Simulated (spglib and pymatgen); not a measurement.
## Na3Tl structure problem

```yaml
crystal:
  lattice:
    - [-2.44470, 2.44470, 4.90894]
    - [2.44470, -2.44470, 4.90894]
    - [2.44470, 2.44470, -4.90894]
  atoms:
    - { symbol: Na, position: [0.75000, 0.25000, 0.50000] }
    - { symbol: Na, position: [0.25000, 0.75000, 0.50000] }
    - { symbol: Na, position: [0.50000, 0.50000, 0.00000] }
    - { symbol: Tl, position: [0.00000, 0.00000, 0.00000] }
```

Task: Give it as an XYZ file.

Result: 
```xyz
4
Lattice="-2.4447 2.4447 4.9089 2.4447 -2.4447 4.9089 2.4447 2.4447 -4.9089" Properties=species:S:1:pos:R:3 pbc="T T T"
Na     0.0000     2.4447     2.4545
Na     2.4447     0.0000     2.4545
Na     0.0000     0.0000     4.9089
Tl     0.0000     0.0000     0.0000
```

Structure: Materials Project mp-977403, relaxed with DFT. By spglib and pymatgen, symprec 0.01 Å.
